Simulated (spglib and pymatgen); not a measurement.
The cell below is in an arbitrary setting: basis, origin, orientation and order of atoms are not standard.

```cif
data_As4Br12La12
_chemical_formula_sum 'As4 Br12 La12'
_space_group_name_H-M_alt 'P 1'
_space_group_IT_number 1
_cell_length_a 10.55972
_cell_length_b 12.19332
_cell_length_c 20.22033
_cell_angle_alpha 154.761
_cell_angle_beta 121.482
_cell_angle_gamma 54.736
loop_
_space_group_symop_operation_xyz
  'x, y, z'
loop_
_atom_site_label
_atom_site_type_symbol
_atom_site_fract_x
_atom_site_fract_y
_atom_site_fract_z
_atom_site_occupancy
As1 As 0.87955 0.36167 0.03119 1
As2 As 0.62955 0.86167 0.78119 1
As3 As 0.12955 0.11167 0.78119 1
As4 As 0.87955 0.11167 0.53119 1
Br1 Br 0.37310 0.34877 0.52474 1
Br2 Br 0.13600 0.87457 0.28764 1
Br3 Br 0.87955 0.88102 0.04409 1
Br4 Br 0.61665 0.36812 0.78119 1
Br5 Br 0.62310 0.61812 0.28764 1
Br6 Br 0.38600 0.11167 0.03764 1
Br7 Br 0.14245 0.60522 0.78119 1
Br8 Br 0.37310 0.63102 0.03764 1
Br9 Br 0.38600 0.85522 0.52474 1
Br10 Br 0.62310 0.11167 0.27474 1
Br11 Br 0.87955 0.59232 0.51829 1
Br12 Br 0.13600 0.34232 0.27474 1
La1 La 0.63914 0.11167 0.79078 1
La2 La 0.86996 0.11167 0.02160 1
La3 La 0.37955 0.64044 0.55037 1
La4 La 0.86996 0.37126 0.54078 1
La5 La 0.63914 0.60208 0.77160 1
La6 La 0.88914 0.58290 0.02160 1
La7 La 0.88914 0.88085 0.54078 1
La8 La 0.11996 0.89044 0.79078 1
La9 La 0.11037 0.62126 0.28119 1
La10 La 0.64873 0.85208 0.28119 1
La11 La 0.11996 0.34249 0.77160 1
La12 La 0.37955 0.33290 0.01201 1
```

### Question
Reduce this cell to its standard setting and name the space group.

### Answer
Cubic, point group 432, Pearson symbol cI56; the primitive cell holds 28 atoms. Sites, in one of the equivalent choices of origin:

Space group I4₁32 (No. 214); a = 12.1933 Å, b = 12.1933 Å, c = 12.1933 Å, α = 90.00°, β = 90.00°, γ = 90.00°

| atom | site | symmetry | x | y | z |
|---|---|---|---|---|---|
| La | 24g | ..2 | 0.1154 | 0.3654 | 0.1250 |
| As | 8a | .32 | 0.1250 | 0.1250 | 0.1250 |
| Br | 24h | ..2 | 0.1186 | 0.1314 | 0.6250 |

The structure is the DFT-relaxed one (GGA, GGA+U or r2SCAN) of Materials Project entry mp-1211477. Analysis: spglib and pymatgen, 0.01 Å.
